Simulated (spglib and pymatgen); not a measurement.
**Sr$_{2}$InPd$_{2}$ in C2/c**

Space group C2/c (No. 15); a = 10.463 Å, b = 6.058 Å, c = 8.373 Å, α = γ = 90.00°, β = 103.62°

| atom | site | symmetry | x | y | z |
|---|---|---|---|---|---|
| Sr | 8f | 1 | 0.1484 | 0.3602 | 0.1473 |
| In | 4e | 2 | 0.0000 | 0.1330 | 0.7500 |
| Pd | 8f | 1 | 0.1337 | 0.1364 | 0.5030 |

Task: Generate every atomic position in the conventional cell.

Result: 20 atoms, in fractional coordinates:

```json
[
 {"atom": "Sr", "x": "0.1484", "y": "0.3602", "z": "0.1473"},
 {"atom": "Sr", "x": "0.1484", "y": "0.6398", "z": "0.6473"},
 {"atom": "Sr", "x": "0.3516", "y": "0.1398", "z": "0.8527"},
 {"atom": "Sr", "x": "0.3516", "y": "0.8602", "z": "0.3527"},
 {"atom": "Sr", "x": "0.6484", "y": "0.1398", "z": "0.6473"},
 {"atom": "Sr", "x": "0.6484", "y": "0.8602", "z": "0.1473"},
 {"atom": "Sr", "x": "0.8516", "y": "0.3602", "z": "0.3527"},
 {"atom": "Sr", "x": "0.8516", "y": "0.6398", "z": "0.8527"},
 {"atom": "In", "x": "0.0000", "y": "0.1330", "z": "0.7500"},
 {"atom": "In", "x": "0.0000", "y": "0.8670", "z": "0.2500"},
 {"atom": "In", "x": "0.5000", "y": "0.3670", "z": "0.2500"},
 {"atom": "In", "x": "0.5000", "y": "0.6330", "z": "0.7500"},
 {"atom": "Pd", "x": "0.1337", "y": "0.1364", "z": "0.5030"},
 {"atom": "Pd", "x": "0.1337", "y": "0.8636", "z": "0.0030"},
 {"atom": "Pd", "x": "0.3663", "y": "0.3636", "z": "0.4970"},
 {"atom": "Pd", "x": "0.3663", "y": "0.6364", "z": "0.9970"},
 {"atom": "Pd", "x": "0.6337", "y": "0.3636", "z": "0.0030"},
 {"atom": "Pd", "x": "0.6337", "y": "0.6364", "z": "0.5030"},
 {"atom": "Pd", "x": "0.8663", "y": "0.1364", "z": "0.9970"},
 {"atom": "Pd", "x": "0.8663", "y": "0.8636", "z": "0.4970"}
]
```

Coordinates from mp-20843 of the Materials Project (computed, not measured). Worked out with spglib and pymatgen to 0.01 Å.
